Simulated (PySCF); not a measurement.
Gas-phase reaction: Ga2H6 + 4 GaF ⇌ 2 F2 + 6 GaH

Energies from PySCF, thermal terms from the rigid-rotor harmonic-oscillator model, ideal gas at 1 bar. † marks an energy on the PBE0/def2-TZVP geometry and frequencies. All species are closed-shell singlets. Ga: all electrons, no relativistic terms. Ga2H6, GaH: computed as isolated molecules; such fragments, hydroxides, amides, oligomers or adducts are transient or little studied in the gas.

PBE0/def2-SVP† gives ΔH°(298 K) = 2021 kJ.

**Question.** What do LDA/def2-TZVP†, r2SCAN/def2-TZVP†, ωB97X-V/def2-TZVP† give?

**Answer.** LDA/def2-TZVP†: 2150 kJ; r2SCAN/def2-TZVP†: 2095 kJ; ωB97X-V/def2-TZVP†: 2056 kJ. For scale, ΔH°(298 K) is 2021 kJ at this level, 2028 kJ at ωB97M-V/def2-TZVP†, and runs from 1913 to 2168 kJ over the 19 levels computed.
